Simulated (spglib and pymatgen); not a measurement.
**SrAl₂B₂O₇ in R32**

Space group R32, hexagonal axes (No. 155); a = b = 4.9430 Å, c = 24.3771 Å, α = β = 90.00°, γ = 120.00°

```csv
atom,site,symmetry,x,y,z
Sr,3a,32,0.0000,0.0000,0.0000
Al,6c,3.,0.0000,0.0000,0.4307
B,6c,3.,0.0000,0.0000,0.2647
O,18f,1,0.4207,0.0298,0.0662
O,3b,32,0.0000,0.0000,0.5000
```

Q: Decompose the zone-centre vibrations into irreducible representations and say which are IR or Raman active.

A: Point group 32, 12 atoms in the primitive cell, 36 modes. Γ = 5A1 + 7A2 + 12E. Acoustic: A2 + E. IR active: 6A2 + 11E. Raman active: 5A1 + 11E. Silent: none. (Labels as in phonopy's character tables, standard setting.)

The structure is the DFT-relaxed one (GGA, GGA+U or r2SCAN) of Materials Project entry mp-15939. By spglib and pymatgen, symprec 0.01 Å.
